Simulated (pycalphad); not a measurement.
All values are pycalphad results on the COST 507 light-alloy database (1999) (1 atm), not direct measurements. These are 1990s assessments: newer ones move some temperatures and phases. Phase fractions are per mole of atoms.

**Question.** Give the equilibrium state of V-60.02Zr (wt.%) at 1207 °C.

**Answer.** 
```
T = 1480.00 K, P = 101325 Pa, N = 1 mol of atoms
G = -86362 J/mol, H = 35964 J/mol, S = 82.65 J/(mol K)  (SER reference)
chemical potentials (J/mol): V -79053, Zr -95082
phase             fraction       x(V)      x(Zr)
V2ZR                0.7609     0.6667     0.3333
BCC_A2              0.2391     0.1536     0.8464
```

**Question.** Give the equilibrium state of V-60.02Zr (wt.%) at 1327 °C.

**Answer.** 
```
T = 1600.00 K, P = 101325 Pa, N = 1 mol of atoms
G = -97085 J/mol, H = 53478 J/mol, S = 94.10 J/(mol K)  (SER reference)
chemical potentials (J/mol): V -87570, Zr -108436
phase             fraction       x(V)      x(Zr)
LIQUID              0.9654     0.5293     0.4707
BCC_A2              0.0346     0.9541     0.0459
```

Database names, with the compositions (at.%) that they take in these runs: V2ZR: V 67 Zr 33. BCC_A2 is bcc.
